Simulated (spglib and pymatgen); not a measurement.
Simulated powder pattern, Fe Kα, λ = 1.93735 Å (kinematic, ideal powder, no thermal factors, no anomalous dispersion; the 14 strongest lines at most, above 1 %, up to 2θ = 90°):

```csv
2θ (°),I/Imax (%)
30.51,59
30.62,32
35.89,100
35.90,27
35.95,44
36.01,45
37.52,13
37.68,15
47.89,18
57.68,16
57.95,22
63.30,13
63.49,48
75.00,13
```

Question: To which candidate does the pattern belong?
A) Na2MgGaF7, Imma (No. 74), a = 7.2335 Å, b = 10.3508 Å, c = 7.5187 Å, α = β = γ = 90.00°
B) Cs2NaGaF6, R-3m, hexagonal axes (No. 166), a = b = 6.3453 Å, c = 30.8392 Å, α = β = 90.00°, γ = 120.00°
C) CsMgInF6, Imma (No. 74), a = 7.5171 Å, b = 7.8387 Å, c = 10.7792 Å, α = β = γ = 90.00°
D) CsMgGaF6, Imma (No. 74), a = 7.3376 Å, b = 7.3839 Å, c = 10.4193 Å, α = β = γ = 90.00°

Answer: D, CsMgGaF6, Imma (No. 74), a = 7.3376 Å, b = 7.3839 Å, c = 10.4193 Å, α = β = γ = 90.00°

Other candidates: Na2MgGaF7, DFT-relaxed, Materials Project mp-1210433; CsMgInF6, DFT-relaxed, Materials Project mp-1225951; Cs2NaGaF6, DFT-relaxed, Materials Project mp-6163.

Coordinates from mp-1225927 of the Materials Project (computed, not measured). By spglib and pymatgen, symprec 0.01 Å.
